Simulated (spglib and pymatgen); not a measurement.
The cell below is in an arbitrary setting: basis, origin, orientation and order of atoms are not standard.

```xyz
10
Lattice="0.0000 7.6018 0.0000 -7.6018 -7.6018 0.0000 7.6018 0.0000 3.5759" Properties=species:S:1:pos:R:3 pbc="T T T"
Cd     3.8444     0.5729     1.8470
Cd     0.0435    -3.2279     1.8470
Lu    -5.0400    -1.9454     0.0590
Lu    -6.2757    -5.7463     0.0590
Lu    -1.2391    -0.7096     0.0590
Lu    -2.4748     3.0913     0.0590
Pd    -2.7568    -2.2273     1.8470
Pd     1.0441    -0.4277     1.8470
Pd     2.8438     3.3732     1.8470
Pd    -0.9571     1.5736     1.8470
```

**Question.** What is the symmetry of this crystal? Give space group, standard cell and sites.

**Answer.** Tetragonal, point group 4/mmm, Pearson symbol tP10; the primitive cell holds 10 atoms. Sites, in one of the equivalent choices of origin:

Space group P4/mbm (No. 127); a = b = 7.6018 Å, c = 3.5759 Å, α = β = γ = 90.00°

```tsv
atom	site	symmetry	x	y	z
Lu	4h	m.2m	0.1687	0.3313	0.5000
Cd	2a	4/m..	0.0000	0.0000	0.0000
Pd	4g	m.2m	0.3684	0.1316	0.0000
```

The structure is the DFT-relaxed one (GGA, GGA+U or r2SCAN) of Materials Project entry mp-1205869. By spglib and pymatgen, symprec 0.01 Å.
